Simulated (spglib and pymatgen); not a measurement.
Space group Cmme (No. 67); a = 14.3656 Å, b = 14.4277 Å, c = 5.1412 Å, α = 90.00°, β = 90.00°, γ = 90.00°

| atom | site | symmetry | x | y | z |
|---|---|---|---|---|---|
| Ca | 4d | 2/m.. | 0.5000 | 0.5000 | 0.5000 |
| Gd | 4f | .2/m. | 0.2500 | 0.2500 | 0.5000 |
| Gd | 4b | 222 | 0.2500 | 0.5000 | 0.5000 |
| Ge | 16o | 1 | 0.3872 | 0.1358 | 0.0015 |
| O | 8m | m.. | 0.0000 | 0.1293 | 0.1567 |
| O | 8n | .m. | 0.3762 | 0.2500 | 0.1590 |
| O | 16o | 1 | 0.3796 | 0.0567 | 0.2552 |
| O | 16o | 1 | 0.1924 | 0.1338 | 0.2552 |

Question: Decompose the zone-centre vibrations into irreducible representations and say which are IR or Raman active.

Answer: Point group mmm, 38 atoms in the primitive cell, 114 modes. Γ = 13Ag + 12B1g + 13B2g + 13B3g + 13Au + 18B1u + 16B2u + 16B3u. Acoustic: B1u + B2u + B3u. IR active: 17B1u + 15B2u + 15B3u. Raman active: 13Ag + 12B1g + 13B2g + 13B3g. Silent: 13Au. (Labels as in phonopy's character tables, standard setting.)

Question: Which tensor components does the point group allow?

Answer: 
* **Point group**: mmm
* **Centre of inversion**: yes
* **Chiral (Sohncke) group**: no
* **Spontaneous polarisation**: forbidden
* **Dielectric tensor**: 3 independent; non-zero ε11, ε22, ε33
* **Piezoelectric tensor**: all zero
* **Elastic tensor**: 9 independent; non-zero C11, C12, C13, C22, C23, C33, C44, C55, C66

(Cartesian frame: a along x, b in the xy plane; Voigt indices.)

The structure is the DFT-relaxed one (GGA, GGA+U or r2SCAN) of Materials Project entry mp-1227314. (spglib and pymatgen; tolerance 0.01 Å.)
